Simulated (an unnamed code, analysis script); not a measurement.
Records of electronic-structure calculations.

### CoO: spin spirals and exchange

Symmetry: R-3m, No. 166, trigonal system. Conventional cell: a = 3.011 Å, b = 3.011 Å, c = 7.320 Å, α = 90.00°, β = 90.00°, γ = 120.00°. Co has 6 O at 2.12 Å nearest. O has 6 Co at 2.12 Å nearest. Farther neighbours and most contacts between anions are not listed.

```
Co O
1.0
     1.50547    0.86918    2.43993
    -1.50547    0.86918    2.43993
     0.00000   -1.73837    2.43993
Co O
1 1
Direct
  0.00000 0.00000 0.00000
  0.50000 0.50000 0.50000
```

- method: PBE with U = 3.5 eV on Co d (ortho-atomic projectors), PAW set soft_1; spin spirals by the generalised Bloch theorem, no spin–orbit coupling (and 2 further levels or steps)
- program: the unnamed code and analysis script 1
- settings of one run: cutoff 420 eV, 8×8×8 k-mesh, Fermi-Dirac occupations, smearing width 0.05 eV, cone angle 90 °, wavevectors 7, starting moments 2.6 0 μB
- notes: The program’s warnings: symmetry auto disabled. No spin model is given, since neighbours at nearly equal distances can’t be told apart by these points.
- lowest point of the path: q = (0.5, 0.5, 0.5), -98.1 meV a magnetic atom from q = 0
- highest point: 15.9 meV a magnetic atom

The state at q = (0.5, 0.5, 0.5) lies 98.1 meV a magnetic atom below the ferromagnetic start, so that start is not the lowest state; a flat spiral with q made of halves, on one magnetic atom a cell, is a collinear order of a doubled cell. The moments change by at most 3 % from their size at q = 0, so they are well localised.

Wall times in the study that this comes from, which may hold more runs than are used here (unnamed code, CoO, 2 atoms, cutoff 420 eV), on shared hosts:

| run | level | k-mesh | hardware | runs | wall time |
| --- | --- | --- | --- | --- | --- |
| SCF | PBE+U, spin-polarised | 6×6×6 | 4 threads of Arm Neoverse V2 | 1 | 5.1 s |
| SCF, from a saved state | PBE+U, spin spiral | 8×8×8 | 1 thread of Arm Neoverse V2 | 7 | 61 s to 3.6 min each |

Each time is that of one step. Some steps read the files of earlier runs, which need not all be listed here.

[Logs and program files are shortened in this print: banners, set-up blocks, solver, clock and traceback lines can be left out without a mark of their own.]

[Logs are printed without paths, hosts, clocks, repeated set-up lines and the standing remarks that a program may print on its own settings, such as how far it seeks lower states.]

[Hosts, paths, dates, database ids (printed as entryN), source tags and the programs' standing remarks are cut or masked in the printed files.]
